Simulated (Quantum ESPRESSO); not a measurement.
Worked example: self-consistent single point of Si (R-3m, 2 atoms in the cell) in Quantum ESPRESSO.

Computed with PBEsol, PseudoDojo standard norm-conserving (PBESOL) pseudopotentials (plane waves; Quantum ESPRESSO 7.5).

The change in words: lattice scaled by 0.98; ecutwfc: 40 Ry → 24 Ry. Reference geometry:
```xyz
2
Lattice="0.0000 2.7074 2.7074 2.7074 0.0000 2.7074 2.7074 2.7074 0.0000" Properties=species:S:1:pos:R:3 pbc="T T T"
Si     0.0289     0.0289     0.0289
Si     1.3537     1.3537     1.3537
```

Reference input (self-consistent single point, DFT, PBEsol, plane waves, PseudoDojo standard norm-conserving (PBESOL) pseudopotentials): ecutwfc = 40 Ry; occupations = smearing; smearing = fd; degauss = 0.000734986 Ry; potentials = {Si: Si.upf}; K_POINTS = automatic 8 8 8 0 0 0; conv_thr = 1e-09 Ry; mixing_beta = 0.5. This run's input differs from it in these lines:

```diff
@@ -12,3 +12,3 @@
     ntyp = 1,
-    ecutwfc = 40,
+    ecutwfc = 24,
     occupations = 'smearing',
@@ -24,5 +24,5 @@
 CELL_PARAMETERS angstrom
-   0.000000000     2.707354000     2.707354000
-   2.707354000     0.000000000     2.707354000
-   2.707354000     2.707354000     0.000000000
+   0.000000000     2.653207000     2.653207000
+   2.653207000     0.000000000     2.653207000
+   2.653207000     2.653207000     0.000000000
 ATOMIC_POSITIONS crystal
```

Output, abridged:

```
     Self-consistent Calculation

     iteration #  1     ecut=    24.00 Ry     beta= 0.50

     Threshold (ethr) on eigenvalues was too large:
     Diagonalizing with lowered threshold

     total energy              =     -16.91956484 Ry
     estimated scf accuracy    <       0.06179771 Ry

     iteration #  2     ecut=    24.00 Ry     beta= 0.50

     total energy              =     -16.91867739 Ry
     estimated scf accuracy    <       0.00938783 Ry

     iteration #  3     ecut=    24.00 Ry     beta= 0.50

     total energy              =     -16.91924752 Ry
     estimated scf accuracy    <       0.00015429 Ry

   [... 2 blocks of this kind left out ...]

     iteration #  6     ecut=    24.00 Ry     beta= 0.50

     total energy              =     -16.91927409 Ry
     estimated scf accuracy    <          3.0E-09 Ry

     iteration #  7     ecut=    24.00 Ry     beta= 0.50
     End of self-consistent calculation

     the Fermi energy is     7.1897 ev

!    total energy              =     -16.91927409 Ry
     estimated scf accuracy    <          1.8E-10 Ry
     smearing contrib. (-TS)   =      -0.00000000 Ry
     internal energy E=F+TS    =     -16.91927409 Ry

     convergence has been achieved in   7 iterations

     Forces acting on atoms (cartesian axes, Ry/au):

     atom    1 type  1   force =    -0.01835068   -0.01835068   -0.01835068
     atom    2 type  1   force =     0.01835068    0.01835068    0.01835068

     Total force =     0.044950     Total SCF correction =     0.000001

          total   stress  (Ry/bohr**3)                   (kbar)     P=       75.90
   0.00051593   0.00011454   0.00011454           75.90       16.85       16.85
   0.00011454   0.00051593   0.00011454           16.85       75.90       16.85
   0.00011454   0.00011454   0.00051593           16.85       16.85       75.90

   JOB DONE.
```

The run converged in 7 iterations. Against the reference run the free energy goes up by 34.6 meV/atom, the pressure goes from 0.97 to 7.59 GPa, the largest force goes from 0.737 to 0.817 eV/Å and the gap on the mesh goes from 0.342 to 0.242 eV. The full log also holds: “c_bands:  1 eigenvalues not converged”.

The starting cell has typed, rounded lattice constants, without a prior relaxation at this level. Its lattice was rescaled by up to half a per cent. One atom was moved a little off its site on purpose. For this run, on top of that: lattice scaled by 0.98. At the lowered cutoff the pressure carries the error of an incomplete plane-wave basis.
